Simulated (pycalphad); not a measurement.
Source of the numbers: pycalphad with the COST 507 light-alloy database (1999); pressure 1 atm. No gas phase is included, though pure Mg would boil below 1500 K. The data set is of 1999 and partly superseded. Diffusion is slow at the low end, where real alloys seldom reach equilibrium.

Task: How does the equilibrium phase assembly of Cu-0.8Mg (at.%) change on cooling from 1500 K to 350 K?

Result: 
```csv
T (K),phases above,phases below
1348.9,LIQUID,FCC_A1 + LIQUID
1268.6,FCC_A1 + LIQUID,FCC_A1
423.8,FCC_A1,FCC_A1 + LAVES_C15
```
Changes were sought between steps of 25 K, so a narrower field can be missed.

Database names, with the compositions (at.%) that they take in these runs: LAVES_C15: Cu 67 Mg 33. FCC_A1 is fcc.
